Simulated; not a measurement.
Space group P-3m1 (No. 164); a = 3.6303 Å, b = 3.6303 Å, c = 6.8815 Å, α = 90.00°, β = 90.00°, γ = 120.00°

| atom | site | symmetry | x | y | z |
|---|---|---|---|---|---|
| Ge | 1a | -3m. | 0.0000 | 0.0000 | 0.0000 |
| Se | 2d | 3m. | 0.3333 | 0.6667 | 0.2204 |

In a 2×2×2 supercell of the conventional cell, repeated periodically, the Se atom at (0.3333, 0.6667, 0.2204) of the first cell is removed; no atom relaxes.

### Question
What space group results, and how do the sites split?

### Answer
Trigonal, point group 3m (order 6, from 12), Pearson symbol hP23. (No energy is implied.) Sites in one of the equivalent settings:

Space group P3m1 (No. 156); a = b = 7.2606 Å, c = 13.7630 Å, α = β = 90.00°, γ = 120.00°

| atom | site | symmetry | x | y | z |
|---|---|---|---|---|---|
| Ge | 3d | .m. | 0.3333 | 0.1667 | 0.0000 |
| Ge | 3d | .m. | 0.3333 | 0.1667 | 0.5000 |
| Ge | 1b | 3m. | 0.3333 | 0.6667 | 0.0000 |
| Ge | 1b | 3m. | 0.3333 | 0.6667 | 0.5000 |
| Se | 1a | 3m. | 0.0000 | 0.0000 | 0.6102 |
| Se | 3d | .m. | 0.5000 | 0.5000 | 0.1102 |
| Se | 3d | .m. | 0.5000 | 0.5000 | 0.6102 |
| Se | 3d | .m. | 0.1667 | 0.3333 | 0.3898 |
| Se | 3d | .m. | 0.1667 | 0.3333 | 0.8898 |
| Se | 1c | 3m. | 0.6667 | 0.3333 | 0.3898 |
| Se | 1c | 3m. | 0.6667 | 0.3333 | 0.8898 |

Relaxed structure: PBE, not spin-polarised, no dispersion term. These elements were put into this structure type; it need not be a real phase. By spglib and pymatgen, symprec 0.01 Å.
